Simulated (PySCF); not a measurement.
Gas-phase reaction: Ga(OH)3 + Ga2O = 3 GaOH + O

Energies from PySCF, thermal terms from the rigid-rotor harmonic-oscillator model, ideal gas at 1 bar. † marks an energy on the PBE0/def2-TZVP geometry and frequencies. MP2 freezes the core. Open shells (unrestricted): O (multiplicity 3); the rest are closed-shell singlets. Spin-orbit splitting is ignored; it lowers the true energy and changes the entropy of O. B3LYP is the form with VWN-RPA correlation. Ga: all electrons, no relativistic terms. Ga(OH)3, GaOH: computed as isolated molecules; such fragments, hydroxides, amides, oligomers or adducts are transient or little studied in the gas. MP2 isn't extrapolated to the basis-set limit.

B3LYP/def2-TZVP† gives ΔH°(298 K) = 583 kJ.

Problem. What do MP2/def2-SVP†, BLYP/def2-TZVP†, ωB97X-V/def2-TZVP† give?

Solution. MP2/def2-SVP†: 668 kJ; BLYP/def2-TZVP†: 581 kJ; ωB97X-V/def2-TZVP†: 632 kJ. For scale, ΔH°(298 K) is 583 kJ at this level, 615 kJ at ωB97M-V/def2-TZVP†, and runs from 379 to 780 kJ over the 18 levels computed.
